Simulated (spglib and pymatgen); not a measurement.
# Tm$_{2}$Te$_{4}$O$_{11}$ in C2/c

```cif
data_O44Te16Tm8
_chemical_formula_sum 'Tm8 Te16 O44'
_space_group_name_H-M_alt 'C2/c'
_space_group_IT_number 15
_space_group_name_Hall '-C 2yc'
_cell_length_a 12.25817
_cell_length_b 5.06376
_cell_length_c 15.97963
_cell_angle_alpha 90.000
_cell_angle_beta 105.802
_cell_angle_gamma 90.000
loop_
_atom_site_label
_atom_site_type_symbol
_atom_site_symmetry_multiplicity
_atom_site_Wyckoff_symbol
_atom_site_fract_x
_atom_site_fract_y
_atom_site_fract_z
_atom_site_occupancy
Tm1 Tm 8 f 0.11910 0.25040 0.03620 1
Te1 Te 8 f 0.12680 0.28200 0.37410 1
Te2 Te 8 f 0.37750 0.21840 0.30190 1
O1 O 8 f 0.14710 0.05810 0.16570 1
O2 O 8 f 0.02360 0.57710 0.09430 1
O3 O 8 f 0.29220 0.04710 0.05250 1
O4 O 4 e 0.00000 0.15100 0.75000 1
O5 O 8 f 0.06990 0.10530 0.45590 1
O6 O 8 f 0.25350 0.06260 0.37380 1
```

### Question
Decompose the zone-centre vibrations into irreducible representations and say which are IR or Raman active.

### Answer
Point group 2/m, 34 atoms in the primitive cell, 102 modes. Γ = 25Ag + 26Bg + 25Au + 26Bu. Acoustic: Au + 2Bu. IR active: 24Au + 24Bu. Raman active: 25Ag + 26Bg. Silent: none. (Labels as in phonopy's character tables, standard setting.)

The structure is the DFT-relaxed one (GGA, GGA+U or r2SCAN) of Materials Project entry mp-557354. (spglib and pymatgen; tolerance 0.01 Å.)
